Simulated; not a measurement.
# Ga(1−x)B(x)As (zinc blende start): ordered cells across the composition range, part 2 of 2

Aim: how do volume, mixing energy and zone-centre response change with x in Ga(1−x)B(x)As (zinc blende start)?

DFT LDA, scalar-relativistic, plane waves, PAW; PAW set soft_1.

So far, highest mode at the zone centre of this cell (no LO-TO term) (cm⁻¹): step 4 (zone-centre modes of the member: x = 0) 269. The relaxed cell has a = 4.732 Å (conventional setting).

**7. Modes of this member: x = 1**

The zone-centre modes follow for x = 1, with the response to a field. This cell is a multiple of the primitive cell of the parent lattice, whose zone-edge modes fold onto its centre.

The input, input.yaml:

```yaml
crystal:
  lattice:
    - [4.7318387755, 0.0, 0.0]
    - [0.0, 4.7318387755, 0.0]
    - [0.0, 0.0, 4.7318387755]
  atoms:
    - { symbol: B, position: [0.0, 0.0, 0.0] }
    - { symbol: B, position: [0.5, 0.5, 0.0] }
    - { symbol: B, position: [0.5, 0.0, 0.5] }
    - { symbol: B, position: [0.0, 0.5, 0.5] }
    - { symbol: As, position: [0.25, 0.25, 0.25] }
    - { symbol: As, position: [0.75, 0.75, 0.25] }
    - { symbol: As, position: [0.75, 0.25, 0.75] }
    - { symbol: As, position: [0.25, 0.75, 0.75] }
kpoints:
  mp_grid: { grid: [6, 6, 6] }
hamiltonian:
  xc: lda
  pseudopotentials: { kind: paw, paw: { folder: soft_1 }, xc_functional: pbe }
scf:
  occupations: { method: fixed }
output:
  eigenvalues: true
phonons:
  method: dfpt
  dielectric: true
  rigid_motions: translations
```

The run is started by

```sh
> dft run input.yaml --threads 4 --pin off --max-ram 16384MiB --backend cpu --events-out ev --progress --plain --runs-dir out
```

Numbers of over 12 decimals in the logs are rounded to 6 here.

Log:

```text
[...]
Crystal: 8 atoms, lattice volume = 105.947 Å³
Basis set: ecut = 420 eV, 2103 PW (Γ), exchange–correlation on 64×64×64 points (8 copies of the dense FFT grid, shifted against one another)
Bands: 44, of which v1, the nominal top of the filled ones, is band 36 counted from 1 (35 counted from 0)
Symmetry: 96 space group operations
k-points: 68 of 216 (irreducible under 2 space group operations, time reversal used)
[...]
optical modes at Γ + LO–TO along q̂ = [1.0000, 0.0000, 0.0000]:
      ω (cm⁻¹)  modes    IR ((D/Å)²/amu)
[...]
optical modes at Γ + LO–TO along q̂ = [0.0000, 1.0000, 0.0000]:
      ω (cm⁻¹)  modes    IR ((D/Å)²/amu)
[...]
optical modes at Γ + LO–TO along q̂ = [0.0000, 0.0000, 1.0000]:
      ω (cm⁻¹)  modes    IR ((D/Å)²/amu)
[...]
640.41      6             0.0000
        699.96      2             5.6669
        704.17      1             2.8335
        740.84      3             0.0000
[key lines of the parts left out:]
SCF converged after 10 iterations
Free energy (F): -19694.140865 eV
Fermi energy:    10.859490 eV
```

Run time: 63 s. Hardware: 4 threads of Arm Neoverse V1, shared host; peak memory 1.6 GiB; 3.9 min of CPU time.

Without the LO-TO term. Patterns of degenerate modes are one choice out of their space. The modes at Γ (shares of kinetic energy by element, %):

| mode | frequency (cm⁻¹) | B % | As % |
| --- | --- | --- | --- |
| 1 | 0.0 | 13 | 87 |
| 2 | 0.0 | 13 | 87 |
| 3 | 0.0 | 13 | 87 |
| 4 | 192.7 | 7 | 93 |
| 5 | 192.7 | 7 | 93 |
| 6 | 192.7 | 7 | 93 |
| 7 | 192.7 | 7 | 93 |
| 8 | 192.7 | 7 | 93 |
| 9 | 192.7 | 7 | 93 |
| 10 | 321.7 | 0 | 100 |
| 11 | 321.7 | 0 | 100 |
| 12 | 321.7 | 0 | 100 |
| 13 | 640.4 | 93 | 7 |
| 14 | 640.4 | 93 | 7 |
| 15 | 640.4 | 93 | 7 |
| 16 | 640.4 | 93 | 7 |
| 17 | 640.4 | 93 | 7 |
| 18 | 640.4 | 93 | 7 |
| 19 | 700.0 | 87 | 13 |
| 20 | 700.0 | 87 | 13 |
| 21 | 700.0 | 87 | 13 |
| 22 | 740.8 | 100 | 0 |
| 23 | 740.8 | 100 | 0 |
| 24 | 740.8 | 100 | 0 |

Levels of the cell without the LO-TO term. Lines of the infrared spectrum (strongest = 100):

| position (cm⁻¹) | relative intensity |
| --- | --- |
| 193 | 0.0 |
| 322 | 0.0 |
| 640 | 0.0 |
| 700 | 100 |
| 741 | 0.0 |

Without the field, and with the three translations set apart, the lowest mode of the cell is real, 193 cm⁻¹, and the highest lies at 740.8 cm⁻¹.

The log warns of the k mesh: “the force constants stand on the 6×6×6 k-mesh, whose period is 12.72 times the interband length at k = (0.0000, 0.0000, 0.0000), direct gap 1.317 eV, under 14: take them and everything formed from them as unconverged”. So the frequencies of this run count as unconverged too.

**8. First relaxation: x = 0.5**

The cell for x = 0.5 and its atoms are relaxed from a typed start.

System of this step: GaBAs2. It takes space group P-4m2 (No. 115, tetragonal). The conventional cell has a = 3.688 Å, b = 3.688 Å, c = 5.215 Å, α = 90.00°, β = 90.00°, γ = 90.00°. Nearest to B lie 4 As at 2.26 Å. Nearest to Ga lie 4 As at 2.26 Å. As has 2 B at 2.26 Å and 2 Ga at 2.26 Å nearest. Farther neighbours are not listed.

The input, input.yaml:

```yaml
crystal:
  lattice:
    - [5.215, 0.0, 0.0]
    - [0.0, 5.215, 0.0]
    - [0.0, 0.0, 5.215]
  atoms:
    - { symbol: B, position: [0.0, 0.0, 0.0] }
    - { symbol: B, position: [0.5, 0.5, 0.0] }
    - { symbol: Ga, position: [0.5, 0.0, 0.5] }
    - { symbol: Ga, position: [0.0, 0.5, 0.5] }
    - { symbol: As, position: [0.25, 0.25, 0.25] }
    - { symbol: As, position: [0.75, 0.75, 0.25] }
    - { symbol: As, position: [0.75, 0.25, 0.75] }
    - { symbol: As, position: [0.25, 0.75, 0.75] }
kpoints:
  mp_grid: { grid: [6, 6, 6] }
hamiltonian:
  xc: lda
  pseudopotentials: { kind: paw, paw: { folder: soft_1 }, xc_functional: pbe }
scf:
  occupations: { method: gaussian, width: 0.02 }
output:
  forces: true
  stress: true
  eigenvalues: true
relax:
  adjacent_minimum: "off"
  f_tol: 0.004
  max_steps: 80
  cell: { stress_tol: 0.04 }
```

Log:

```text
[...]
Crystal: 8 atoms, lattice volume = 141.828 Å³
Basis set: ecut = 420 eV, 2777 PW (Γ)
Bands: 56, of which v1, the nominal top of the filled ones, is band 46 counted from 1 (45 counted from 0)
Symmetry: 16 space group operations
[...]
k-points: 40 of 216 (time reversal used)
[...]
- [0, 5.110081, 0]
    - [0, 0, 5.302970]
  atoms:
    - { symbol: B, position: [0, 0, 7.380474999661631e-19] }
    - { symbol: B, position: [0.5, 0.5, 7.380474999661631e-19] }
    - { symbol: Ga, position: [0.5, 0, 0.500000] }
    - { symbol: Ga, position: [0, 0.5, 0.500000] }
    - { symbol: As, position: [0.25, 0.25, 0.212538] }
    - { symbol: As, position: [0.75, 0.75, 0.212538] }
    - { symbol: As, position: [0.75, 0.25, 0.787462] }
    - { symbol: As, position: [0.25, 0.75, 0.787462] }
[key lines of the parts left out:]
SCF converged after 6 iterations
Free energy (F): -26808.210505 eV
Fermi energy:    9.953308 eV
P = ⅓ Tr σ = -0.0098 GPa (-0.098 kbar)
```

Elapsed: 59 s, on 4 threads; peak memory 0.6 GiB; 3.8 min of CPU time.

Relaxation path:

| step | energy less that of the first step (eV) | largest force component (eV/Å) | pressure (GPa) | volume (Å³) |
| --- | --- | --- | --- | --- |
| 1 | 0.0000 | 3.5736 | 1.50 | 141.83 |
| 2 | -1.3252 | 0.0257 | 1.28 | 137.06 |
| 3 | -1.4206 | 0.1906 | 0.52 | 137.64 |
| 4 | -1.4297 | 0.0320 | -0.17 | 138.71 |
| 5 | -1.4300 | 0.0018 | -0.01 | 138.48 |
| 6* | -1.4292 | 0.0019 | -0.01 | 138.48 |

Relaxation steps marked * repeat the geometry before them on a plane-wave basis chosen anew for their cell, so energy and pressure can jump there.

The run keeps the 16 symmetry operations that it works with, so distortions that break them were not tested.

| cell as run | before | after | change |
| --- | --- | --- | --- |
| a (Å) | 5.215 | 5.110 | -2.0 % |
| b (Å) | 5.215 | 5.110 | -2.0 % |
| c (Å) | 5.215 | 5.303 | +1.7 % |
| volume (Å³/atom) | 17.73 | 17.31 | -2.4 % |

The atoms that moved most (Å, as changes of fractional coordinates times the final cell):

| atom | dx | dy | dz | length |
| --- | --- | --- | --- | --- |
| As7 | 0.000 | 0.000 | 0.199 | 0.199 |
| As8 | 0.000 | 0.000 | 0.199 | 0.199 |
| As5 | 0.000 | 0.000 | -0.199 | 0.199 |
| As6 | 0.000 | 0.000 | -0.199 | 0.199 |

The relaxed structure:

```cif
data_structure
_symmetry_space_group_name_H-M 'P 1'
_symmetry_Int_Tables_number 1
_cell_length_a 5.1101
_cell_length_b 5.1101
_cell_length_c 5.3030
_cell_angle_alpha 90.000
_cell_angle_beta 90.000
_cell_angle_gamma 90.000
_cell_volume 138.48
loop_
_atom_site_label
_atom_site_type_symbol
_atom_site_fract_x
_atom_site_fract_y
_atom_site_fract_z
_atom_site_occupancy
B1 B 0.00000 0.00000 0.00000 1
B2 B 0.50000 0.50000 0.00000 1
Ga3 Ga 0.50000 0.00000 0.50000 1
Ga4 Ga 0.00000 0.50000 0.50000 1
As5 As 0.25000 0.25000 0.21254 1
As6 As 0.75000 0.75000 0.21254 1
As7 As 0.75000 0.25000 0.78746 1
As8 As 0.25000 0.75000 0.78746 1
```

The relaxation ends at 17.31 Å³/atom.

The cell shrank by 2.4 % in volume. First to last step the energy falls by 1.429 eV, across changes of basis; the largest move, 0.20 Å, is that of As7 and 3 other atoms alike.

**9. A member of the series: x = 0.5**

The relaxation for x = 0.5 is finished with tight tolerances.

input.yaml, the sections that differ from step 8:

```yaml
crystal:
  lattice:
    - [5.1100814432, 0.0, 0.0]
    - [0.0, 5.1100814432, 0.0]
    - [0.0, 0.0, 5.3029699934]
  atoms:
    - { symbol: B, position: [0.0, 0.0, 0.0] }
    - { symbol: B, position: [0.5, 0.5, 0.0] }
    - { symbol: Ga, position: [0.5, 0.0, 0.5] }
    - { symbol: Ga, position: [0.0, 0.5, 0.5] }
    - { symbol: As, position: [0.25, 0.25, 0.2125382451] }
    - { symbol: As, position: [0.75, 0.75, 0.2125382451] }
    - { symbol: As, position: [0.75, 0.25, 0.7874617549] }
    - { symbol: As, position: [0.25, 0.75, 0.7874617549] }
scf:
  occupations: { method: fixed }
relax:
  adjacent_minimum: "off"
  f_tol: 0.001
  max_steps: 60
  cell: { stress_tol: 0.01 }
# kpoints, hamiltonian, output: as in step 8
```

Log:

```text
[...]
Crystal: 8 atoms, lattice volume = 138.476 Å³
Basis set: ecut = 420 eV, 2681 PW (Γ)
Bands: 56, of which v1, the nominal top of the filled ones, is band 46 counted from 1 (45 counted from 0)
Symmetry: 16 space group operations
[...]
k-points: 40 of 216 (time reversal used)
[...]
- [5.109443, 0, 0]
    - [0.0, 5.109443, 0]
    - [0, 0, 5.303838]
  atoms:
    - { symbol: B, position: [0, 0, 0.0] }
    - { symbol: B, position: [0.5, 0.5, 0] }
    - { symbol: Ga, position: [0.5, 0, 0.500000] }
    - { symbol: Ga, position: [0, 0.5, 0.500000] }
    - { symbol: As, position: [0.25, 0.25, 0.212554] }
    - { symbol: As, position: [0.75, 0.75, 0.212554] }
    - { symbol: As, position: [0.75, 0.25, 0.787446] }
    - { symbol: As, position: [0.25, 0.75, 0.787446] }
[key lines of the parts left out:]
SCF converged after 5 iterations
Free energy (F): -26808.210508 eV
Fermi energy:    9.809323 eV
P = ⅓ Tr σ = -0.0018 GPa (-0.018 kbar)
```

Elapsed: 34 s, on 4 threads; peak memory 0.59 GiB; 2.2 min of CPU time.

Little changed from the start: no atom moved by 0.005 Å and no cell edge by 0.1 %.

The largest force component left is 0.098 meV/Å.

**10. Zone-centre modes of the member: x = 0.5**

The zone-centre modes follow for x = 0.5, with the response to a field. This cell is a multiple of the primitive cell of the parent lattice, whose zone-edge modes fold onto its centre.

input.yaml, the sections that differ from step 9:

```yaml
crystal:
  lattice:
    - [5.1094432823, 0.0, 0.0]
    - [0.0, 5.1094432823, 0.0]
    - [0.0, 0.0, 5.3038381412]
  atoms:
    - { symbol: B, position: [0.0, 0.0, 0.0] }
    - { symbol: B, position: [0.5, 0.5, 0.0] }
    - { symbol: Ga, position: [0.5, 0.0, 0.5] }
    - { symbol: Ga, position: [0.0, 0.5, 0.5] }
    - { symbol: As, position: [0.25, 0.25, 0.2125539924] }
    - { symbol: As, position: [0.75, 0.75, 0.2125539924] }
    - { symbol: As, position: [0.75, 0.25, 0.7874460076] }
    - { symbol: As, position: [0.25, 0.75, 0.7874460076] }
output:
  eigenvalues: true
phonons:
  method: dfpt
  dielectric: true
  rigid_motions: translations
# kpoints, hamiltonian, scf: as in step 9
# relax: removed
```

Log:

```text
[...]
Crystal: 8 atoms, lattice volume = 138.464 Å³
Basis set: ecut = 420 eV, 2681 PW (Γ), exchange–correlation on 72×72×72 points (8 copies of the dense FFT grid, shifted against one another)
Bands: 56, of which v1, the nominal top of the filled ones, is band 46 counted from 1 (45 counted from 0)
Symmetry: 16 space group operations
k-points: 112 of 216 (irreducible under 1 space group operation, time reversal used)
[...]
ω (cm⁻¹)  modes    IR ((D/Å)²/amu)
[...]
optical modes at Γ + LO–TO along q̂ = [0.0000, 1.0000, 0.0000]:
      ω (cm⁻¹)  modes    IR ((D/Å)²/amu)
[...]
optical modes at Γ + LO–TO along q̂ = [0.0000, 0.0000, 1.0000]:
      ω (cm⁻¹)  modes    IR ((D/Å)²/amu)
[...]
487.13      1             0.0000
        536.35      2             8.3556
        566.93      2             0.0000
        614.68      1             0.2959
[key lines of the parts left out:]
SCF converged after 12 iterations
Free energy (F): -26808.210511 eV
Fermi energy:    9.809324 eV
```

Run time: 5.9 min. Hardware: 4 threads; peak memory 3.5 GiB; 23 min of CPU time.

Without the LO-TO term. Patterns of degenerate modes are one choice out of their space. Modes at Γ, with each element's share of the kinetic energy:

| mode | frequency (cm⁻¹) | B % | Ga % | As % |
| --- | --- | --- | --- | --- |
| 1 | 0.0 | 5 | 30 | 65 |
| 2 | 0.0 | 5 | 30 | 65 |
| 3 | 0.0 | 5 | 30 | 65 |
| 4 | 95.9 | 0 | 51 | 49 |
| 5 | 110.3 | 2 | 47 | 51 |
| 6 | 110.3 | 2 | 47 | 51 |
| 7 | 112.7 | 6 | 24 | 70 |
| 8 | 112.7 | 6 | 24 | 70 |
| 9 | 145.7 | 6 | 0 | 94 |
| 10 | 236.5 | 0 | 0 | 100 |
| 11 | 263.3 | 0 | 0 | 100 |
| 12 | 274.3 | 0 | 0 | 100 |
| 13 | 284.5 | 0 | 52 | 48 |
| 14 | 284.5 | 0 | 52 | 48 |
| 15 | 289.0 | 1 | 45 | 54 |
| 16 | 289.0 | 1 | 45 | 54 |
| 17 | 300.6 | 1 | 70 | 29 |
| 18 | 311.6 | 0 | 49 | 51 |
| 19 | 487.1 | 94 | 0 | 6 |
| 20 | 536.4 | 89 | 0 | 11 |
| 21 | 536.4 | 89 | 0 | 11 |
| 22 | 566.9 | 98 | 1 | 1 |
| 23 | 566.9 | 98 | 1 | 1 |
| 24 | 614.4 | 94 | 0 | 6 |

Displacements in mode 4 (95.9 cm⁻¹), the largest set to 1:
```
B1   0.00  0.00  0.00
B2   0.00  0.00  0.00
Ga3  0.00  0.00  1.00
Ga4  0.00  0.00 -1.00
As5  0.47 -0.47  0.00
As6 -0.47  0.47  0.00
As7  0.47  0.47  0.00
As8 -0.47 -0.47  0.00
```

Displacements in mode 18 (311.6 cm⁻¹), the largest set to 1:
```
B1   0.00  0.00  0.00
B2   0.00  0.00  0.00
Ga3  0.00  0.00  1.00
Ga4  0.00  0.00 -1.00
As5 -0.50  0.50  0.00
As6  0.50 -0.50  0.00
As7 -0.50 -0.50  0.00
As8  0.50  0.50  0.00
```

Levels of the cell without the LO-TO term. Infrared lines, with heights relative to the strongest:

| position (cm⁻¹) | relative intensity |
| --- | --- |
| 96 | 0.0 |
| 110 | 0.0 |
| 113 | 14 |
| 146 | 0.0 |
| 236 | 0.0 |
| 263 | 0.0 |
| 274 | 0.0 |
| 284 | 0.0 |
| 289 | 30 |
| 301 | 41 |
| 312 | 0.0 |
| 487 | 0.0 |
| 536 | 100 |
| 567 | 0.0 |
| 614 | 3.4 |

Without the field, and with the three translations set apart, the lowest mode of the cell is real, 95.9 cm⁻¹, and the highest lies at 614.4 cm⁻¹.

The log warns of the k mesh: “the force constants stand on the 6×6×6 k-mesh, whose period is 10.02 times the interband length at k = (0.0000, 0.0000, 0.0000), direct gap 0.290 eV, under 14: take them and everything formed from them as unconverged”. So the frequencies of this run count as unconverged too.

**11. The series together**

The members are set side by side, also those not shown above.

One ordering for each x; the mixing energy is counted from the straight line between the two end members. Cells along the composition range:

| x | space group | mixing energy (meV/atom) | volume (Å³/atom) | first cell vector (Å) | third cell vector (Å) | gap on mesh (eV) |
| --- | --- | --- | --- | --- | --- | --- |
| 0 | F-43m | 0 | 21.98 | 5.603 | 5.603 | 0.4921 |
| 0.25 | P-43m | 110.3 | 19.54 | 5.387 | 5.387 | 0.6346 |
| 0.5 | P-4m2 | 184.2 | 17.31 | 5.109 | 5.304 | 0.2898 |
| 0.75 | P-43m | 174.4 | 15.27 | 4.962 | 4.962 | 0.4292 |
| 1 | F-43m | 0 | 13.24 | 4.732 | 4.732 | 1.111 |

Levels at the zone centre of the cell, translations apart; modes folded in from the zone edge are among them, so a column need not follow one mode; no LO-TO term but where the field is named. The axis is the Cartesian z axis of the cell. Zone-centre values along the composition range:

| x | lowest level (cm⁻¹) | highest level (cm⁻¹) | IR-weighted mean mode (cm⁻¹) | ε∞ along the axis | ε∞ across the axis, mean | ε0 along the axis | ε0 across the axis, mean | largest Born charge in size, a third of the trace (e) | top mode with the field, highest of q along x, y and z (cm⁻¹) |
| --- | --- | --- | --- | --- | --- | --- | --- | --- | --- |
| 0 | 75.29 | 268.9 | 268.9 | 14.79 | 14.79 | 16.67 | 16.67 | 2.096 | 285.5 |
| 0.25 | 81.63 | 533.8 | 338.1 | 13.64 | 13.64 | 15.14 | 15.14 | 1.927 | 536 |
| 0.5 | 95.86 | 614.4 | 415.3 | 12.76 | 12.61 | 13.35 | 13.79 | 1.65 | 614.7 |
| 0.75 | 129.3 | 648.7 | 427.5 | 11.06 | 11.06 | 11.29 | 11.29 | 1.128 | 648.7 |
| 1 | 192.7 | 740.8 | 700 | 9.661 | 9.661 | 9.778 | 9.778 | 0.5386 | 740.8 |

**12. Summary of results**

* members: 5
* highest level (no LO-TO term), x = 0: 268.9 cm⁻¹
* highest level (no LO-TO term), x = 1: 740.8 cm⁻¹

In words: The volume departs from the straight line between the end members by at most -1.74 %, at x = 0.5. The mixing energy is largest in size at x = 0.5, +184.2 meV/atom, so these ordered cells lie above the separated end members at zero temperature. The gap on the mesh runs between 0.29 and 1.11 eV, at a semilocal level and read in the zone of the supercell. A cell of 8 atoms repeats one ordering, while a real alloy is disordered, so its lines broaden and gaps and mixing energies differ. With the field response the log warns that the k mesh is coarse for the force constants too, so the frequencies are to be taken as unconverged. These are harmonic frequencies at zero temperature: anharmonic shifts, linewidths and thermal expansion are left out. In at least one run the field response is not settled by the k meshes in reach, so its dielectric tensor, Born charges and longitudinal modes are rough. The PAW files were made for PBE; the program adapts parts of them to the functional of the run, but their partial waves stay those of PBE, an approximation that was not tested in this session.

[Logs are printed without paths, hosts, clocks, repeated set-up lines and the standing remarks that a program may print on its own settings, such as how far it seeks lower states.]

[Hosts, paths, dates, database ids (printed as entryN), source tags and the programs' standing remarks are cut or masked in the printed files.]
